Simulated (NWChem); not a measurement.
Isomers of C2H8BN, each optimised at B3LYP/6-31G* with NWChem, gas phase unless a solvent is named. Flexible species stand in one conformer each, which need not be the lowest. Pople sets run with spherical d functions. Relative energies count from the lowest isomer at each level and are electronic, without zero-point energy, on those geometries.

A: CB(C)N
B: CBNC
C: CCBN
D: CN(B)C

### Question
Which isomer is lowest, and do the levels agree? Levels: B3LYP/6-31G*; PBE/def2-TZVP; B3LYP/def2-TZVP; CAM-B3LYP/def2-TZVP; PW6B95/def2-TZVP; BLYP/def2-TZVP.

### Answer
All put A lowest.
```json
[
 {"quantity": "relative energy, B3LYP/6-31G* (kcal/mol)", "A": "0.0", "B": "13.1", "C": "11.1", "D": "24.0"},
 {"quantity": "relative energy, PBE/def2-TZVP (kcal/mol)", "A": "0.0", "B": "17.7", "C": "13.0", "D": "32.6"},
 {"quantity": "relative energy, B3LYP/def2-TZVP (kcal/mol)", "A": "0.0", "B": "17.3", "C": "12.6", "D": "31.9"},
 {"quantity": "relative energy, CAM-B3LYP/def2-TZVP (kcal/mol)", "A": "0.0", "B": "17.5", "C": "12.8", "D": "31.8"},
 {"quantity": "relative energy, PW6B95/def2-TZVP (kcal/mol)", "A": "0.0", "B": "17.4", "C": "12.9", "D": "32.0"},
 {"quantity": "relative energy, BLYP/def2-TZVP (kcal/mol)", "A": "0.0", "B": "16.9", "C": "12.5", "D": "31.2"}
]
```
